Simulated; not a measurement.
DFT, PBE, plane waves, the program's default PAW files: diamond-structure Si with a vacancy, atoms displaced (Si215), unrelaxed at the host's lattice constant, 215 atoms. Basis and mesh were picked for this test and aren't claimed converged.

| Item | Value |
|---|---|
| cell | 16.29, 16.29, 16.29 Å; 90, 90, 90° |
| distance to the nearest atom | 2.23 to 2.37 Å |
| task | single point |
| k mesh | 1×1×1 |
| hamiltonian.xc | pbe |
| kind of files | paw |
| scf.occupations.method | gaussian |
| scf.occupations.width | 0.05 eV |
| output.forces | true |
| memory maximum (--max-ram) | 200GiB |
| accuracy | medium (default) |
| basis.precision | auto (default) |
| basis.xc_grid | 2 (default) |
| scf.eigensolver.kind | auto (default) |
| scf.mixing.algorithm | auto (default) |
| scf.mixing.preconditioner | auto (default) |
| scf.convergence.dr2_threshold | 1e-06 (default) |
| scf.lower_state_search | light (default) |
| k-points after symmetry | 1 |
| bands at the start | 645 |
| electrons | 860 |
| plane waves at Γ | 84727 |
| cutoff (eV) | 420 |
| FFT grid | 120×120×120 |
| symmetry operations | 1 |

Machine: one whole node, Arm Neoverse V2, 96 cores on 1 socket, no SMT, 1 L3 cache group.

Each time is the median wall time of two to five repeats, run one at a time on the otherwise empty machine; start-up is included. Processes are pinned to neighbouring cores unless said otherwise. Build: release build for Arm (Neoverse V2), one process with threads. Other compilers and libraries give other times. Scratch files lie in a memory file system.

Started as
```bash
OMP_NUM_THREADS=32 DFT_TIMINGS=1 dft run --backend cpu --threads 32 --max-ram 200GiB --events-out run.ndjson --runs-dir run.runs --progress --plain run.yaml
```
(32 threads, --pin auto (default)) it takes 10 s and 9 SCF iterations (all cycles of the run, searches included).

Task: Estimate the wall time with 88 threads, --pin off.

Result: About 5.9 s (3 runs within 1 %): 1.7× as fast, on 88 cores in place of 32, so 1.6× the core-time. The largest move is in band solves (diag): 7.5 s to 3.9 s. As resolved by the program: workers bound true against false. Change in the result: energy under 0.001 meV/atom, forces (largest component) 0.016 meV/Å.

Keys are those of the program.
